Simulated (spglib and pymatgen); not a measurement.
TlCoCl3 in P6₃/mmc

Space group P6₃/mmc (No. 194); a = 6.8951 Å, b = 6.8951 Å, c = 5.9168 Å, α = 90.00°, β = 90.00°, γ = 120.00°

```tsv
atom	site	symmetry	x	y	z
Tl	2c	-6m2	0.3333	0.6667	0.2500
Co	2a	-3m.	0.0000	0.0000	0.0000
Cl	6h	mm2	0.3237	0.1618	0.2500
```

In the conventional cell, repeated periodically, the Co atom at (0.0000, 0.0000, 0.0000) of the first cell is removed; no atom relaxes.

Question: Which space group has the crystal after this change?

Answer: Trigonal, point group -3m (order 12, from 24), Pearson symbol hP9. (No energy is implied.) Sites in one of the equivalent settings:

Space group P-3m1 (No. 164); a = 6.8951 Å, b = 6.8951 Å, c = 5.9168 Å, α = 90.00°, β = 90.00°, γ = 120.00°

| atom | site | symmetry | x | y | z |
|---|---|---|---|---|---|
| Tl | 2d | 3m. | 0.3333 | 0.6667 | 0.2500 |
| Co | 1b | -3m. | 0.0000 | 0.0000 | 0.5000 |
| Cl | 6i | .m. | 0.3237 | 0.1618 | 0.2500 |

Structure: Materials Project mp-569753, relaxed with DFT. Worked out with spglib and pymatgen to 0.01 Å.
